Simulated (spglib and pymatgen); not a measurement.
The cell below is in an arbitrary setting: basis, origin, orientation and order of atoms are not standard.

```
K3(SeO4)2
1.0
    9.25375    -8.57415    -8.50456
    0.29852    13.79251     4.16273
   -2.93286    -9.57274     2.32547
K O Se
6 16 4
Direct
  0.81964   0.66093   0.87394
  0.43026   0.66093   0.67704
  0.12640   0.66383   0.77839
  0.34830   0.71825   0.43126
  0.95892   0.71825   0.23436
  0.65216   0.71535   0.32991
  0.29289   0.68715   0.92549
  0.70552   0.82227   0.12095
  0.79533   0.69203   0.43037
  0.70572   0.82227   0.75271
  0.22299   0.11149   0.85839
  0.48567   0.69203   0.18281
  0.07284   0.55691   0.35559
  0.72333   0.17501   0.43835
  0.30109   0.26769   0.51459
  0.07304   0.55691   0.98735
  0.73791   0.20417   0.96751
  0.47747   0.11149   0.59371
  0.05523   0.20417   0.66995
  0.98323   0.68715   0.67793
  0.04065   0.17501   0.14079
  0.55557   0.26769   0.24991
  0.55053   0.74111   0.06793
  0.99901   0.63807   0.46489
  0.22803   0.63807   0.04037
  0.77955   0.74111   0.64341
```

### Question
Determine the space group and list the independent atoms.

### Answer
Monoclinic, point group 2/m, Pearson symbol mS52; the primitive cell holds 26 atoms. Sites, in one of the equivalent choices of origin:

Space group C2/c (No. 15); a = 15.214 Å, b = 5.991 Å, c = 10.278 Å, α = γ = 90.00°, β = 102.99°

```csv
atom,site,symmetry,x,y,z
K,4e,2,0.0000,0.2371,0.7500
K,8f,1,0.1947,0.2643,0.1516
Se,8f,1,0.1145,0.2242,0.4623
O,8f,1,0.1587,0.0073,0.3988
O,8f,1,0.0001,0.1837,0.4341
O,8f,1,0.3452,0.2512,0.3738
O,8f,1,0.1272,0.4609,0.3823
```

Coordinates from mp-721956 of the Materials Project (computed, not measured). Analysis: spglib and pymatgen, 0.01 Å.
